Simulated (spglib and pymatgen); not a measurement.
**ScCoSn in Pnma**

Space group Pnma (No. 62); a = 6.871 Å, b = 4.430 Å, c = 7.373 Å, α = β = γ = 90.00°

| atom | site | symmetry | x | y | z |
|---|---|---|---|---|---|
| Sc | 4c | .m. | 0.0159 | 0.7500 | 0.2269 |
| Co | 4c | .m. | 0.1554 | 0.2500 | 0.4344 |
| Sn | 4c | .m. | 0.2729 | 0.2500 | 0.0982 |

List all atoms of the conventional cell.

12 atoms, in fractional coordinates:

| atom | x | y | z |
|---|---|---|---|
| Sc | 0.0159 | 0.7500 | 0.2269 |
| Sc | 0.4841 | 0.2500 | 0.7269 |
| Sc | 0.5159 | 0.7500 | 0.2731 |
| Sc | 0.9841 | 0.2500 | 0.7731 |
| Co | 0.1554 | 0.2500 | 0.4344 |
| Co | 0.3446 | 0.7500 | 0.9344 |
| Co | 0.6554 | 0.2500 | 0.0656 |
| Co | 0.8446 | 0.7500 | 0.5656 |
| Sn | 0.2271 | 0.7500 | 0.5982 |
| Sn | 0.2729 | 0.2500 | 0.0982 |
| Sn | 0.7271 | 0.7500 | 0.9018 |
| Sn | 0.7729 | 0.2500 | 0.4018 |

Coordinates from mp-1102101 of the Materials Project (computed, not measured). Worked out with spglib and pymatgen to 0.01 Å.
